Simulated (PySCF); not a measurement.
Gas-phase reaction: SiN = N + Si

Method: PySCF energies (xtb for GFN2) plus ideal-gas RRHO corrections (1 bar). 'Table' is the NASA 1993 thermochemical table (part measured, part estimated). After a fit of one offset per element over all species, the range-separated, M06-2X, PBE0/def2-QZVP and CCSD(T)/def2-TZVPP enthalpies, where run, lie to one side of the table for SiN (+118 kJ/mol): a fault of the table's entry, another state or a shared error of the levels is possible; this was not checked at source. † marks an energy on the PBE0/def2-TZVP geometry and frequencies; other levels use their own. 6-31G* has spherical d functions here. Open shells (unrestricted): SiN (multiplicity 2), N (multiplicity 4), Si (multiplicity 3, electronic degeneracy 9). GFN2 has no spin-polarisation term. Spin-orbit splitting is ignored; it lowers the true energy and changes the entropy of Si. B3LYP is the form with VWN-RPA correlation. For this reaction the table lies outside the span of B3LYP, M06-2X, PBE0, r2SCAN, ωB97M-V, ωB97X-V in their largest bases here; which side is off was not settled. The harmonic model lacks anharmonicity and excited electronic states, which grow with temperature; levels with a mode under 35 cm⁻¹ are left out. The table's entry may be an old estimate for SiN (not checked at source).

ΔH° and ΔS° at 298 K: table 550 kJ, 104 J/K; B3LYP/6-31G* 423 kJ, 105 J/K; B3LYP/def2-TZVP† 448 kJ, 105 J/K; BLYP/def2-TZVP† 492 kJ, 105 J/K; GFN2-xTB 937 kJ, 105 J/K; M06-2X/def2-TZVP† 436 kJ, 105 J/K.

With the heat capacities included, give log10 K at 600, 1400, 1600, 1800, 2000 K for each.


```json
[
 {"T (K)": "600", "table": "-42.3", "B3LYP/6-31G*": "-31.2", "B3LYP/def2-TZVP†": "-33.4", "BLYP/def2-TZVP†": "-37.2", "GFN2-xTB": "-76.0", "M06-2X/def2-TZVP†": "-32.4"},
 {"T (K)": "1400", "table": "-14.7", "B3LYP/6-31G*": "-9.9", "B3LYP/def2-TZVP†": "-10.8", "BLYP/def2-TZVP†": "-12.5", "GFN2-xTB": "-29.1", "M06-2X/def2-TZVP†": "-10.4"},
 {"T (K)": "1600", "table": "-12.1", "B3LYP/6-31G*": "-7.9", "B3LYP/def2-TZVP†": "-8.7", "BLYP/def2-TZVP†": "-10.2", "GFN2-xTB": "-24.7", "M06-2X/def2-TZVP†": "-8.3"},
 {"T (K)": "1800", "table": "-10.1", "B3LYP/6-31G*": "-6.3", "B3LYP/def2-TZVP†": "-7.1", "BLYP/def2-TZVP†": "-8.3", "GFN2-xTB": "-21.2", "M06-2X/def2-TZVP†": "-6.7"},
 {"T (K)": "2000", "table": "-8.5", "B3LYP/6-31G*": "-5.1", "B3LYP/def2-TZVP†": "-5.7", "BLYP/def2-TZVP†": "-6.9", "GFN2-xTB": "-18.5", "M06-2X/def2-TZVP†": "-5.4"}
]
```
Ten kJ in ΔG° is worth 0.87 decades in K at 600 K and 0.26 at 2000 K. Holding ΔH° and ΔS° at their 298 K values would give -8.9 (table), -5.5 (B3LYP/6-31G*), -6.2 (B3LYP/def2-TZVP†) at 2000 K.
